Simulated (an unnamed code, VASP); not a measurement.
# AlTe (Al2Te2 bilayer, AB): VASP beside the unnamed code, part 2 of 2

Aim: how closely do two programs agree when they are given the same cell, functional and k mesh? Of the first pair: The structure shown is the start of the unnamed-code relaxation below; VASP solves that cell, so the two are compared at the walk's first step.

VASP 6.6.1 and the unnamed code.

So far: The structure; the unnamed code: relaxation, PBE with D3(BJ).

## 3. VASP: single point, PBE with D3(BJ), start cell, pair 1

Level of this step: PBE with D3(BJ); plane waves and PAW (Te, Al) (VASP).

The same cell, functional, mesh and smearing now go to VASP, with its own data sets.

Lines of VASP's logs that name or quote its potential files are left out.

File INCAR:

```
SYSTEM = AlTe
PREC = Accurate
ENCUT = 400
EDIFF = 1E-06
NELM = 120
ISMEAR = -1
SIGMA = 0.05
LREAL = .FALSE.
ALGO = Normal
GGA = PE
IVDW = 12
NBANDS = 26
LORBIT = 11
LWAVE = .FALSE.
LCHARG = .FALSE.
ISIF = 2
LDIPOL = .TRUE.
IDIPOL = 3
DIPOL = 0.5 0.5 0.5
LVHAR = .TRUE.
LASPH = .TRUE.
GGA_COMPAT = .FALSE.
EFERMI = MIDGAP
NELMDL = -8
KPAR = 2
```

File POSCAR:

```
AlTe
1.0
    4.0872000000      0.0000000000      0.0000000000
   -2.0436000000      3.5396190000      0.0000000000
    0.0000000000      0.0000000000     56.3936780000
Te Al
4 4
Direct
    0.3333333333      0.6666666667      0.3874547782
    0.3333333333      0.6666666667      0.4707414012
    0.6666666667      0.3333333333      0.5292585988
    0.6666666667      0.3333333333      0.6125452218
    0.0000000000      0.0000000000      0.4076417750
    0.0000000000      0.0000000000      0.4505543866
    0.3333333333      0.6666666667      0.5494455957
    0.3333333333      0.6666666667      0.5923582072
```

File KPOINTS:

```
Automatic mesh
0
Gamma
12 12 1
0 0 0
```

PAW data sets: Te and Al (PBE family, release 64).

Run with:

```bash
$ mpirun -np 2 vasp_std
```

Numbers of over 12 decimals in the logs are rounded to 6 here.

The log of the run:

```text
[banner, memory and clock lines left out]
running    2 mpi-ranks, on    1 nodes
 distrk:  each k-point on    1 cores,    2 groups
 distr:  one band on    1 cores,    1 groups

 POSCAR found type information on POSCAR TeAl
 POSCAR found :  2 types and       8 ions
 LDA part: xc-table for (Slater+PW92), standard interpolation
|                                                                             |
|           W    W    AA    RRRRR   N    N  II  N    N   GGGG   !!!           |
|           W    W   A  A   R    R  NN   N  II  NN   N  G    G  !!!           |
|           W    W  A    A  R    R  N N  N  II  N N  N  G       !!!           |
|           W WW W  AAAAAA  RRRRR   N  N N  II  N  N N  G  GGG   !            |
|           WW  WW  A    A  R   R   N   NN  II  N   NN  G    G                |
|           W    W  A    A  R    R  N    N  II  N    N   GGGG   !!!           |
|                                                                             |
|     One of the lattice vectors is very long (>50 A), but AMIN is rather     |
|     large. This can spoil convergence since charge sloshing might occur     |
|     along the long lattice vector. If problems with convergence are         |
|     observed, try to decrease AMIN to a smaller value (e.g. 0.01).          |
|     Note: This warning only applies if the self-consistency cycle is        |
|     used.                                                                   |
|                                                                             |

 POSCAR, INCAR and KPOINTS ok, starting setup
 FFT: planning ... GRIDC
 FFT: planning ... GRID_SOFT
 FFT: planning ... GRID
 WAVECAR not read
 entering main loop
       N       E                     dE             d eps       ncg     rms          rms(c)
DAV:   1     0.215888904330E+03    0.21589E+03   -0.87393E+03   988   0.750E+02
DAV:   2    -0.363302203125E+01   -0.21952E+03   -0.21036E+03  1506   0.148E+02
DAV:   3    -0.294642310445E+02   -0.25831E+02   -0.25634E+02  1230   0.554E+01
DAV:   4    -0.304511245455E+02   -0.98689E+00   -0.98417E+00  1426   0.135E+01
DAV:   5    -0.304871743042E+02   -0.36050E-01   -0.36033E-01  1412   0.279E+00
DAV:   6    -0.304885442472E+02   -0.13699E-02   -0.13698E-02  1536   0.495E-01
DAV:   7    -0.304885821148E+02   -0.37868E-04   -0.37866E-04  1492   0.800E-02
DAV:   8    -0.304885834635E+02   -0.13487E-05   -0.13486E-05  1344   0.133E-02    0.111E+01
DAV:   9    -0.301210348458E+02    0.36755E+00   -0.35290E-01  1052   0.239E+00    0.633E+00
DAV:  10    -0.299801025300E+02    0.14093E+00   -0.59379E-01  1210   0.295E+00    0.115E+00
DAV:  11    -0.299874261706E+02   -0.73236E-02   -0.61394E-02  1196   0.104E+00    0.583E-01
DAV:  12    -0.299865307786E+02    0.89539E-03   -0.36847E-03  1340   0.283E-01    0.238E-01
DAV:  13    -0.299863419373E+02    0.18884E-03   -0.30777E-03  1138   0.229E-01    0.577E-02
DAV:  14    -0.299864281118E+02   -0.86174E-04   -0.46004E-04  1352   0.872E-02    0.910E-02
[...]
DAV:  22    -0.299868125791E+02   -0.17944E-04   -0.65220E-07   898   0.327E-03    0.950E-03
DAV:  23    -0.299868274219E+02   -0.14843E-04   -0.50070E-07   810   0.265E-03    0.476E-03
DAV:  24    -0.299868316254E+02   -0.42035E-05   -0.77916E-08   650   0.129E-03    0.371E-03
DAV:  25    -0.299868455034E+02   -0.13878E-04   -0.27578E-07   788   0.165E-03    0.279E-03
DAV:  26    -0.299868502102E+02   -0.47069E-05   -0.11062E-07   810   0.993E-04    0.395E-03
DAV:  27    -0.299868526527E+02   -0.24424E-05   -0.26542E-08   628   0.725E-04    0.152E-03
DAV:  28    -0.299868540562E+02   -0.14036E-05   -0.27706E-08   602   0.623E-04    0.519E-04
DAV:  29    -0.299868542981E+02   -0.24189E-06   -0.42328E-09   542   0.352E-04
   1 F= -.32272926E+02 E0= -.32272916E+02  d E =-.194707E-04
```

Parts of OUTCAR (step 3):

```text
ion  position               nearest neighbor table
   1  0.333  0.667  0.387-   5 2.62   5 2.62   5 2.62
   2  0.333  0.667  0.471-   6 2.62   6 2.62   6 2.62
   3  0.667  0.333  0.529-   7 2.62   7 2.62   7 2.62
   4  0.667  0.333  0.613-   8 2.62   8 2.62   8 2.62
   5  0.000  0.000  0.408-   6 2.42   1 2.62   1 2.62   1 2.62
   6  0.000  0.000  0.451-   5 2.42   2 2.62   2 2.62   2 2.62
   7  0.333  0.667  0.549-   8 2.42   3 2.62   3 2.62   3 2.62
   8  0.333  0.667  0.592-   7 2.42   4 2.62   4 2.62   4 2.62

  LATTYP: Found a hexagonal cell.
 ALAT       =     4.0872000000
 C/A-ratio  =    13.7976311411

 Subroutine GETGRP returns: Found  6 space group operations
 (whereof  6 operations were pure point group operations)

The static configuration has the point symmetry C_3v.

 Found     19 irreducible k-points:

   k-points           NKPTS =     19   k-points in BZ     NKDIM =     19   number of bands    NBANDS=     26

   dimension x,y,z NGX =    28 NGY =   28 NGZ =  378
   dimension x,y,z NGXF=    56 NGYF=   56 NGZF=  756

   ENCUT  =  400.0 eV  29.40 Ry    5.42 a.u.   6.67  6.67 91.96*2*pi/ulx,y,z

   NELECT =      36.0000    total number of electrons

 k-points in reciprocal lattice and weights: Automatic mesh
   0.00000000  0.00000000  0.00000000       0.007
   0.08333333  0.00000000  0.00000000       0.042
   0.16666667  0.00000000  0.00000000       0.042
   0.25000000  0.00000000  0.00000000       0.042
   0.33333333  0.00000000  0.00000000       0.042
   0.41666667  0.00000000  0.00000000       0.042
   0.50000000  0.00000000  0.00000000       0.021
   0.08333333  0.08333333  0.00000000       0.042
   0.16666667  0.08333333  0.00000000       0.083
[...]
0.33333333  0.25000000  0.00000000       0.083
   0.33333333  0.33333333  0.00000000       0.014

 dipolmoment           0.000000      0.000000     -0.001711 electrons x Angstroem

 average (electrostatic) potential at core
       1 -96.2313       2 -96.2595       3 -96.2923       4 -96.2542       5 -82.4721
       6 -82.4710       7 -82.5065       8 -82.4995

 E-fermi :  -1.3962

 k-point     1 :       0.0000    0.0000    0.0000
  band No.  band energies     occupation
    ...
     14      -3.2945      2.00000
     15      -3.2263      2.00000
     16      -3.2263      2.00000
     17      -2.7135      2.00000
     18      -1.8558      1.99980
     19      -0.1524      0.00000
     20      -0.0599      0.00000
     21       0.0993      0.00000
     22       0.1553      0.00000
     23       0.8506      0.00000
    ...

 k-point     2 :       0.0833    0.0000    0.0000
  band No.  band energies     occupation
    ...
     14      -3.5390      2.00000
     15      -3.4026      2.00000
     16      -3.3236      2.00000
     17      -2.5346      2.00000
     18      -1.8279      1.99964
     19       0.2524      0.00000
     20       0.3076      0.00000
     21       0.3847      0.00000
     22       0.4516      0.00000
     23       0.8364      0.00000
    ...

 k-point     3 :       0.1667    0.0000    0.0000
  band No.  band energies     occupation
    ...
     14      -3.8127      2.00000
     15      -3.6648      2.00000
     16      -3.5672      2.00000
     17      -2.4731      2.00000
     18      -1.9987      1.99999
     19      -0.0235      0.00000
     20       0.0631      0.00000
     21       0.6334      0.00000
     22       0.6690      0.00000
     23       1.3884      0.00000
    ...

 Edisp (eV)   -2.28607

  Total       3.59897     3.59897     9.37449    -0.00000     0.00000    -0.00000
  in kB       7.06766     7.06766    18.40964    -0.00000     0.00000    -0.00000
  external pressure =       10.85 kB  Pullay stress =        0.00 kB

  energy-cutoff  :      400.00
  volume of cell :      815.85
      direct lattice vectors                 reciprocal lattice vectors
     4.087200000  0.000000000  0.000000000     0.244666275  0.141258141  0.000000000
    -2.043600000  3.539619000  0.000000000     0.000000000  0.282516282  0.000000000
     0.000000000  0.000000000 56.393678000     0.000000000  0.000000000  0.017732484

 POSITION                                       TOTAL-FORCE (eV/Angst)
 -----------------------------------------------------------------------------------
     -0.00000      2.35975     21.85000        -0.000000     -0.000000     -0.919939
     -0.00000      2.35975     26.54684        -0.000000     -0.000000      0.849326
      2.04360      1.17987     29.84684        -0.000000     -0.000000     -0.860442
      2.04360      1.17987     34.54368        -0.000000      0.000000      0.922442
      0.00000      0.00000     22.98842         0.000000     -0.000000     -0.123346
      0.00000      0.00000     25.40842         0.000000      0.000000      0.138533
     -0.00000      2.35975     30.98526         0.000000     -0.000000     -0.128228
     -0.00000      2.35975     33.40526         0.000000      0.000000      0.121655
 -----------------------------------------------------------------------------------
    total drift:                                0.000001     -0.000000      0.000290

  FREE ENERGIE OF THE ION-ELECTRON SYSTEM (eV)
  ---------------------------------------------------
  free  energy   TOTEN  =       -32.2729262301 eV

  energy  without entropy=      -32.2729067594  energy(sigma->0) =      -32.27291649

 vacuum level on the upper side and lower side of the slab         2.810         2.831

 total charge
# of ion       s       p       d       tot
------------------------------------------
    1        1.361   2.102   0.029   3.491
    2        1.363   2.098   0.031   3.493
    3        1.364   2.098   0.031   3.493
    4        1.361   2.102   0.029   3.491
    5        0.436   0.374   0.000   0.810
    6        0.436   0.375   0.000   0.811
    7        0.436   0.374   0.000   0.811
    8        0.436   0.374   0.000   0.810
--------------------------------------------------
tot          7.192   9.897   0.120  17.209

[... 3 further parts left out ...]
```

## 4. Side by side

Known differences besides the potentials themselves: the unnamed code cuts the interaction across the vacuum, VASP repeats the sheet with a dipole correction (LDIPOL); the data sets hold 76 valence electrons in the unnamed code (on its default PAW (the set named soft_2) files) and 36 in VASP; the cutoff is 420 eV in the unnamed code and 400 eV in VASP. Total energies have different zeros and are not compared.

Forces (eV/Å; atoms numbered as in POSCAR):

```csv
atom,"unnamed code x, y, z","VASP x, y, z"
Te1,"0.000, 0.000, -0.901","0.000, 0.000, -0.920"
Te2,"0.000, 0.000, 0.829","0.000, 0.000, 0.849"
Te3,"0.000, 0.000, -0.840","0.000, 0.000, -0.860"
Te4,"0.000, 0.000, 0.903","0.000, 0.000, 0.922"
Al5,"0.000, 0.000, -0.139","0.000, 0.000, -0.123"
Al6,"0.000, 0.000, 0.154","0.000, 0.000, 0.139"
Al7,"0.000, 0.000, -0.145","0.000, 0.000, -0.128"
Al8,"0.000, 0.000, 0.137","0.000, 0.000, 0.122"
```

The forces differ by 10 meV/Å r.m.s., which is 2.8 % of the r.m.s. force of 0.367 eV/Å (both taken over all components). Where the cell holds vacuum, a pressure given here is an average over it and none of the material.

## 5. The unnamed code: relaxation, PBE with D3(BJ)

This run makes the geometry at which the two programs are then compared.

The structure compared here is the end of the unnamed-code relaxation.

This is the run of step 2 again, met here at its other cell.

## 6. VASP: single point, PBE with D3(BJ), relaxed cell, pair 2

The same cell, functional, mesh and smearing now go to VASP, with its own data sets.

INCAR is that of step 3.

File POSCAR:

```
AlTe
1.0
    4.0628259816      0.0000000000      0.0000000000
   -2.0314129908      3.5185105112      0.0000000000
    0.0000000000      0.0000000000     56.3936775832
Te Al
4 4
Direct
    0.3333333333      0.6666666667      0.3789785707
    0.3333333333      0.6666666667      0.4698629545
    0.6666666667      0.3333333333      0.5301193155
    0.6666666667      0.3333333333      0.6210272767
    0.0000000000      0.0000000000      0.4018424099
    0.0000000000      0.0000000000      0.4470325983
    0.3333333333      0.6666666667      0.5529752960
    0.3333333333      0.6666666667      0.5981615784
```

KPOINTS is that of step 3.

Run with:

```bash
$ mpirun -np 2 vasp_std
```

The log of the run:

```text
[banner, memory and clock lines left out]
running    2 mpi-ranks, on    1 nodes
[...]
LDA part: xc-table for (Slater+PW92), standard interpolation
 [... a notice as in an earlier step ...]

 POSCAR, INCAR and KPOINTS ok, starting setup
[...]
entering main loop
       N       E                     dE             d eps       ncg     rms          rms(c)
DAV:   1     0.203619484263E+03    0.20362E+03   -0.87775E+03  1004   0.749E+02
DAV:   2    -0.699569486465E+01   -0.21062E+03   -0.20302E+03  1582   0.147E+02
DAV:   3    -0.298580652811E+02   -0.22862E+02   -0.22700E+02  1176   0.526E+01
DAV:   4    -0.307880297818E+02   -0.92996E+00   -0.92826E+00  1534   0.129E+01
[...]
DAV:  25    -0.304874959425E+02   -0.38473E-05   -0.28888E-08   734   0.493E-04    0.223E-04
DAV:  26    -0.304874981767E+02   -0.22343E-05   -0.20312E-08   730   0.362E-04    0.167E-04
DAV:  27    -0.304874990198E+02   -0.84310E-06   -0.38644E-09   670   0.236E-04
   1 F= -.32662770E+02 E0= -.32662770E+02  d E =-.230106E-06
```

Parts of OUTCAR (step 6):

```text
 Edisp (eV)   -2.17527

  Total       0.08856     0.08856     0.07033     0.00000     0.00000     0.00000
  in kB       0.17600     0.17600     0.13978     0.00000     0.00000     0.00000
  external pressure =        0.16 kB  Pullay stress =        0.00 kB

 POSITION                                       TOTAL-FORCE (eV/Angst)
 -----------------------------------------------------------------------------------
     -0.00000      2.34567     21.37200         0.000000     -0.000000     -0.018450
     -0.00000      2.34567     26.49730        -0.000000      0.000000      0.018489
      2.03141      1.17284     29.89538         0.000000     -0.000000     -0.018870
      2.03141      1.17284     35.02201        -0.000000     -0.000000      0.018518
      0.00000      0.00000     22.66137        -0.000000     -0.000000      0.017805
      0.00000      0.00000     25.20981         0.000000     -0.000000     -0.017794
     -0.00000      2.34567     31.18431         0.000000     -0.000000      0.018086
     -0.00000      2.34567     33.73253        -0.000000     -0.000000     -0.017783
 -----------------------------------------------------------------------------------
    total drift:                                0.000000     -0.000000      0.000153

  FREE ENERGIE OF THE ION-ELECTRON SYSTEM (eV)
  ---------------------------------------------------
  free  energy   TOTEN  =       -32.6627700854 eV

  energy  without entropy=      -32.6627698553  energy(sigma->0) =      -32.66276997

[... 1 part as in an earlier step ...]

[... 2 further parts left out ...]
[key lines of the parts left out:]
E-fermi :  -1.4436
```

## 7. Differences

What differs besides the data sets and the points named for the pairs above, as far as they apply: the data sets hold 76 valence electrons in the unnamed code (on its default PAW (the set named soft_2) files) and 36 in VASP. Total energies have different zeros and are not compared.

Both answers:

```csv
quantity,unnamed code,VASP,difference
gap on the k mesh (eV),1.375,1.362,+0.013
```

The largest component of a force difference here is 19 meV/Å. A gap on the mesh is an upper bound, since the band edges may lie between its points. Where the cell holds vacuum, a pressure given here is an average over it and none of the material.

## 8. Outcome

```yaml
r_m_s_force_difference_single_point_pbe_with_d3_bj_start_cell_pair_1: 2.8 % of the r.m.s. force
difference_in_gap_on_the_k_mesh_single_point_pbe_with_d3_bj_relaxed_cell_pair_2: 0.013 eV
r_m_s_force_difference_single_point_pbe_with_d3_bj_relaxed_cell_pair_2: 11 meV/Å
```

**Reading.** The r.m.s. force difference is 2.8 % of the r.m.s. force (single point, PBE with D3(BJ), start cell, pair 1), within the 3 % picked in this series as the mark of a large difference. The data sets hold unlike numbers of valence electrons (76 in the unnamed code and 36 in VASP), so part of the differences may come from the potentials. How closely two codes agree says nothing of how well the functional describes the real material.

[Lines on the potential files, build, host, timing and source positions are cut from VASP's logs without a mark.]

[Logs are printed without paths, hosts, clocks, repeated set-up lines and the standing remarks that a program may print on its own settings, such as how far it seeks lower states.]

[Hosts, paths, dates, database ids (printed as entryN), source tags and the programs' standing remarks are cut or masked in the printed files.]

[VASP runs that did not converge can be left out without a line of their own.]
